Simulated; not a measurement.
A set of cells, compared by their band gap.

Cell A: BP (zinc blende, F-43m), 2 atoms in the cell, k-point mesh 14×14×14 on the run's own vectors.
```xyz
2
Lattice="0.0000 2.2741 2.2741 2.2741 0.0000 2.2741 2.2741 2.2741 0.0000" Properties=species:S:1:pos:R:3 pbc="T T T"
B      0.0000     0.0000     0.0000
P      3.4111     3.4111     3.4111
```

Cell B: BP (wurtzite, P6₃mc), 4 atoms in the cell; this is a cell whose start was taken from, or built on, an entry of a structure database, and that this text hasn't matched to a measured one, k-point mesh 12×12×6 on the run's own vectors.
```yaml
crystal:
  lattice:
    - [3.19967, 0.00000, 0.00000]
    - [-1.59983, 2.77099, 0.00000]
    - [0.00000, 0.00000, 5.30548]
  atoms:
    - { symbol: B, position: [0.66667, 0.33333, 0.50038] }
    - { symbol: B, position: [0.33333, 0.66667, 0.00038] }
    - { symbol: P, position: [0.66667, 0.33333, 0.87462] }
    - { symbol: P, position: [0.33333, 0.66667, 0.37462] }
```

Cell C: BP (rock salt, Fm-3m), 2 atoms in the cell; this is a structure built by hand that this text hasn't matched to a measured one, k-point mesh 14×14×14 on the run's own vectors.
```
BP
1.0
    0.00000     2.16032     2.16032
    2.16032     0.00000     2.16032
    2.16032     2.16032     0.00000
B P
1 1
Direct
  0.00000   0.00000   0.00000
  0.50000   0.50000   0.50000
```

Plane-wave PAW calculations with the program, its default PAW set, cutoff 500 eV. The structures are at rest with PBE; other levels are single points on them. Neutral cells; Fermi-Dirac smearing of at most 0.05 eV in the solids, energies taken to zero width. The lattices are those relaxed with PBE, so at other levels the solids can be strained. A dispersion term ran beside these levels; it doesn't touch the electrons. Gaps are highest filled to lowest empty Kohn-Sham level on the run's k-point mesh, states of defects and surfaces included; edges off the mesh make the true gap smaller, and under 0.08 eV counts as none; a gap is called direct where the least direct separation is within 0.02 eV of it.

Predict the band gap (eV) of each cell with r2SCAN.


```json
[
 {"cell": "A", "r2SCAN": "1.43 (indirect)"},
 {"cell": "B", "r2SCAN": "1.23 (indirect)"},
 {"cell": "C", "r2SCAN": "none"}
]
```

With r2SCAN the value is lowest for C and highest for A.
